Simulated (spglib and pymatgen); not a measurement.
```cif
data_H3F6Na3
_chemical_formula_sum 'Na3 H3 F6'
_space_group_name_H-M_alt 'R-3m :H'
_space_group_IT_number 166
_space_group_name_Hall '-R 3 2"'
_cell_length_a 3.39458
_cell_length_b 3.39458
_cell_length_c 13.71250
_cell_angle_alpha 90.000
_cell_angle_beta 90.000
_cell_angle_gamma 120.000
loop_
_atom_site_label
_atom_site_type_symbol
_atom_site_symmetry_multiplicity
_atom_site_Wyckoff_symbol
_atom_site_fract_x
_atom_site_fract_y
_atom_site_fract_z
_atom_site_occupancy
Na1 Na 3 a 0.00000 0.00000 0.00000 1
H1 H 3 b 0.00000 0.00000 0.50000 1
F1 F 6 c 0.00000 0.00000 0.41708 1
```

Problem. Describe the stacking of atomic layers parallel to (001) and the surface mesh of an ideal cut.

Solution. Surface mesh 3.395 Å × 3.395 Å, angle 120.0°, area 9.98 Å². The stacking repeats (up to a lateral shift) every 4.571 Å. Layers (atoms within 0.1 Å grouped), per mesh:

```json
[
 {"layer": "1", "height (Å)": "0.00", "atoms": "Na", "gap to next (Å)": "1.15"},
 {"layer": "2", "height (Å)": "1.15", "atoms": "F", "gap to next (Å)": "1.14"},
 {"layer": "3", "height (Å)": "2.29", "atoms": "H", "gap to next (Å)": "1.14"},
 {"layer": "4", "height (Å)": "3.42", "atoms": "F", "gap to next (Å)": "1.15"}
]
```

Coordinates from mp-27837 of the Materials Project (computed, not measured). (spglib and pymatgen; tolerance 0.01 Å.)
